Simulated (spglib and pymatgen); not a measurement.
```
CELL_PARAMETERS angstrom
      0.00000     5.58237     7.27865
      3.28202     0.00000     7.27865
      3.28202     5.58237     0.00000
ATOMIC_POSITIONS crystal
  Cs 0.65380 0.65380 0.34620
  Cs 0.34620 0.34620 0.65380
  Pd 0.00000 0.00000 0.00000
  Pd 0.50000 0.50000 0.00000
  Pd 0.00000 0.00000 0.50000
  Se 0.72127 0.05685 0.94315
  Se 0.27873 0.94315 0.05685
  Se 0.05685 0.72127 0.27873
  Se 0.94315 0.27873 0.72127
```

Write the same structure as an XYZ file.


```xyz
9
Lattice="0.0000 5.5824 7.2787 3.2820 0.0000 7.2787 3.2820 5.5824 0.0000" Properties=species:S:1:pos:R:3 pbc="T T T"
Cs     3.2820     5.5824     9.5176
Cs     3.2820     5.5824     5.0397
Pd     0.0000     0.0000     0.0000
Pd     1.6410     2.7912     7.2787
Pd     1.6410     2.7912     0.0000
Se     3.2820     9.2914     5.6637
Se     3.2820     1.8733     8.8936
Se     3.2820     1.8733     5.6637
Se     3.2820     9.2914     8.8936
```

Structure: Materials Project mp-11694, relaxed with DFT. Worked out with spglib and pymatgen to 0.01 Å.
